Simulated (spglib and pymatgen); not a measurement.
**CsCr(SO$_{4}$)$_{2}$ in P321**

Space group P321 (No. 150); a = 5.1210 Å, b = 5.1210 Å, c = 8.8924 Å, α = 90.00°, β = 90.00°, γ = 120.00°

```
atom  site  symmetry       x       y       z
----  ----  --------  ------  ------  ------
Cs      1b       32.  0.0000  0.0000  0.5000
Cr      1a       32.  0.0000  0.0000  0.0000
S       2d       3..  0.6667  0.3333  0.1939
O       2d       3..  0.6667  0.3333  0.3583
O       6g         1  0.3527  0.2188  0.1394
```

### Question
Decompose the zone-centre vibrations into irreducible representations and say which are IR or Raman active.

### Answer
Point group 32, 12 atoms in the primitive cell, 36 modes. Γ = 5A1 + 7A2 + 12E. Acoustic: A2 + E. IR active: 6A2 + 11E. Raman active: 5A1 + 11E. Silent: none. (Labels as in phonopy's character tables, standard setting.)

The structure is the DFT-relaxed one (GGA, GGA+U or r2SCAN) of Materials Project entry mp-1213684. (spglib and pymatgen; tolerance 0.01 Å.)
